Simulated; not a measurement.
Job for the program: R-CCSD(T)/aug-cc-pV(D+d)Z on CH2F2 (SMILES FCF) with ghost functions, monomers drawn apart or pushed together. Files ending in .json are basis or fitting sets from the Basis Set Exchange.

Input for the program:
```yaml
crystal:
  periodic: [false, false, false]
  atoms:
    - {symbol: F, position_ang: [0.52575932, 0.62472566, 2.63316836]}
    - {symbol: C, position_ang: [-0.50500897, 0.01257413, 3.28575858]}
    - {symbol: F, position_ang: [-0.17721845, -1.29685301, 3.46967366]}
    - {symbol: H, position_ang: [-1.39314809, 0.06620556, 2.65589922]}
    - {symbol: H, position_ang: [-0.62503279, 0.48427449, 4.26221047]}
basis:
  gaussian:
    orbitals: aug-cc-pV_D+d_Z.json
    ghost_atoms:
      - {symbol: P, position_ang: [-0.48406580, -0.46316759, 0.00167095]}
      - {symbol: H, position_ang: [0.54724184, -1.35074900, 0.39516458]}
      - {symbol: H, position_ang: [-0.61490436, -1.03029662, -1.29180492]}
      - {symbol: H, position_ang: [0.41494728, 0.54533969, -0.42539514]}
magnetization: {spin_polarized: false}
correlation: {method: ccsd_t, electrons: outside_noble_gas}
scf: {lower_state_search: off}
```

It printed:

```
WARN dft: RAYON_NUM_THREADS=1 ignored (pool sized by the plan → 1); use --threads N
Functional definition: HF
these checks for a lower state are left out or cut short: stability, starts, cluster_reference, orbital_swaps, neighbouring_geometries, increment
integrals: 0.34 GiB planned
1253 factors; integrals over basis functions are off by at most 9.8e-4 eV
mean field: 0.32 GiB planned
mean field evaluation 1: about -6472.9392 eV, gradient 2.8e1 eV
mean field evaluation 2: about -6472.9401 eV, gradient 2.8e1 eV
mean field evaluation 4: about -6474.4342 eV, gradient 2.4e0 eV
mean field evaluation 8: about -6474.4530 eV, gradient 7.5e-5 eV
mean field -6474.45304801 eV, -237.9317609724 hartree, gradient 7.6e-7 eV, S^2 0.000000; 0 other end points of the search recorded, 0 dependent functions left out
3 core orbitals not correlated
reference -6474.45304801 eV, -237.9317609724 hartree; 10, 10 occupied and 133, 133 virtual orbitals, 1253 factors
second order -15.07004222 eV of doubles, -0.00000000 eV of singles
coupled cluster: 1.06 GiB planned
cycle   1  -15.09359462 eV  change   -2.4e-2 eV  update   8.9e-2
cycle   2  -15.43657623 eV  change   -3.4e-1 eV  update   2.4e-2
cycle   3  -15.52206261 eV  change   -8.5e-2 eV  update   1.2e-2
cycle   4  -15.51665703 eV  change    5.4e-3 eV  update   2.3e-3
cycle   5  -15.51507302 eV  change    1.6e-3 eV  update   1.1e-3
cycle   6  -15.51572204 eV  change   -6.5e-4 eV  update   3.4e-4
cycle   7  -15.51569923 eV  change    2.3e-5 eV  update   1.2e-4
cycle   8  -15.51561773 eV  change    8.1e-5 eV  update   3.7e-5
cycle   9  -15.51562024 eV  change   -2.5e-6 eV  update   1.1e-5
perturbative correction -0.39708685 eV, -0.0145926727 hartree
Total energy: -6490.36575510 eV, -238.5165421720 hartree
Checks for a lower state left out: stability, starts, cluster_reference, orbital_swaps, neighbouring_geometries, increment
```

The run converged.

Cost: roughly 30 core-seconds.
